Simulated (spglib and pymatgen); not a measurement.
```cif
data_Br12Nb4Te4
_chemical_formula_sum 'Nb4 Te4 Br12'
_space_group_name_H-M_alt 'P2/c'
_space_group_IT_number 13
_space_group_name_Hall '-P 2yc'
_cell_length_a 6.86569
_cell_length_b 7.40404
_cell_length_c 12.76672
_cell_angle_alpha 90.000
_cell_angle_beta 97.745
_cell_angle_gamma 90.000
loop_
_atom_site_label
_atom_site_type_symbol
_atom_site_symmetry_multiplicity
_atom_site_Wyckoff_symbol
_atom_site_fract_x
_atom_site_fract_y
_atom_site_fract_z
_atom_site_occupancy
Nb1 Nb 4 g 0.06846 0.35989 0.14830 1
Te1 Te 4 g 0.18204 0.08260 0.30411 1
Br1 Br 4 g 0.14605 0.67579 0.04314 1
Br2 Br 4 g 0.35877 0.22971 0.06699 1
Br3 Br 4 g 0.24543 0.55266 0.30296 1
```

Task: Treat the ions as point charges Nb +5, Te -2, Br -1: what are the Madelung potentials and the lattice sum per formula unit?

Result: Ewald energy -102.88 eV per NbTeBr3 (-9926 kJ/mol). Potentials: Nb (4g) -28.05 V, Te (4g) 14.45 V, Br (4g at 0.146, 0.676, 0.043) 13.66 V, Br (4g at 0.359, 0.230, 0.067) 7.92 V, Br (4g at 0.245, 0.553, 0.303) 15.01 V (zero of potential: the cell average). This is the point-charge term alone, without repulsion, polarisation or covalency.

Coordinates from mp-28038 of the Materials Project (computed, not measured). Worked out with spglib and pymatgen to 0.01 Å.
